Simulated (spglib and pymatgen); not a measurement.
Space group P2₁/c (No. 14); a = 5.5109 Å, b = 5.7640 Å, c = 9.6071 Å, α = γ = 90.00°, β = 124.74°

```csv
atom,site,symmetry,x,y,z
Nd,4e,1,0.2336,0.4377,0.2505
Mg,2d,-1,0.5000,0.0000,0.5000
Pt,2a,-1,0.0000,0.0000,0.0000
O,4e,1,0.3485,0.0323,0.2483
O,4e,1,0.1421,0.2045,0.4466
O,4e,1,0.7522,0.2006,0.0517
```

Q: Expand the sites to the full conventional cell.

A: 20 atoms, in fractional coordinates:

```json
[
 {"atom": "Nd", "x": "0.2336", "y": "0.0623", "z": "0.7505"},
 {"atom": "Nd", "x": "0.2336", "y": "0.4377", "z": "0.2505"},
 {"atom": "Nd", "x": "0.7664", "y": "0.5623", "z": "0.7495"},
 {"atom": "Nd", "x": "0.7664", "y": "0.9377", "z": "0.2495"},
 {"atom": "Mg", "x": "0.5000", "y": "0.0000", "z": "0.5000"},
 {"atom": "Mg", "x": "0.5000", "y": "0.5000", "z": "0.0000"},
 {"atom": "Pt", "x": "0.0000", "y": "0.0000", "z": "0.0000"},
 {"atom": "Pt", "x": "0.0000", "y": "0.5000", "z": "0.5000"},
 {"atom": "O", "x": "0.3485", "y": "0.0323", "z": "0.2483"},
 {"atom": "O", "x": "0.3485", "y": "0.4677", "z": "0.7483"},
 {"atom": "O", "x": "0.6515", "y": "0.5323", "z": "0.2517"},
 {"atom": "O", "x": "0.6515", "y": "0.9677", "z": "0.7517"},
 {"atom": "O", "x": "0.1421", "y": "0.2045", "z": "0.4466"},
 {"atom": "O", "x": "0.1421", "y": "0.2955", "z": "0.9466"},
 {"atom": "O", "x": "0.8579", "y": "0.7045", "z": "0.0534"},
 {"atom": "O", "x": "0.8579", "y": "0.7955", "z": "0.5534"},
 {"atom": "O", "x": "0.2478", "y": "0.7006", "z": "0.4483"},
 {"atom": "O", "x": "0.2478", "y": "0.7994", "z": "0.9483"},
 {"atom": "O", "x": "0.7522", "y": "0.2006", "z": "0.0517"},
 {"atom": "O", "x": "0.7522", "y": "0.2994", "z": "0.5517"}
]
```

Coordinates from mp-1209786 of the Materials Project (computed, not measured). Analysis: spglib and pymatgen, 0.01 Å.
